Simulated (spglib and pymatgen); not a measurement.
## HgTeO3: one structure

```
HgTeO3
1.0
    6.19789     0.00000     0.00000
   -0.31117     7.40860     0.00000
   -3.03076    -0.54061     6.86321
Hg Te O
4 4 12
Cartesian
 -2.50147   4.87827   5.80696
  5.35743   1.98973   1.05625
  0.87478   6.55154   5.27506
  1.98118   0.31646   1.58815
  2.05130   3.73581   1.66913
  0.80466   3.13218   5.19408
 -1.22464   6.08367   2.23260
  4.08060   0.78433   4.63061
  4.41087   4.02363   0.08442
 -1.55491   2.84436   6.77879
  2.39483   3.78908   4.41647
  0.46113   3.07891   2.44673
 -0.17474   4.76964   4.93808
  3.03070   2.09835   1.92513
  0.52693   5.95677   1.34176
  2.32903   0.91122   5.52145
 -1.37634  -0.36938   5.92158
  4.23230   7.23737   0.94163
 -0.22558   0.06340   3.30532
  3.08154   6.80459   3.55789
```

Question: Give the reciprocal lattice vectors (with 2π) and the volume of the Brillouin zone.

Answer: rows in 1/Å:
```
1.0138  0.0426  0.4510
0.0000  0.8481  0.0668
0.0000  0.0000  0.9155
```

Zone volume 0.7871 Å⁻³.

Question: How many irreducible k-points remain of a Γ-centred 6×5×5 mesh, with time reversal?

Answer: 76 of 150.

The structure is the DFT-relaxed one (GGA, GGA+U or r2SCAN) of Materials Project entry mp-28318. Analysis: spglib and pymatgen, 0.01 Å.
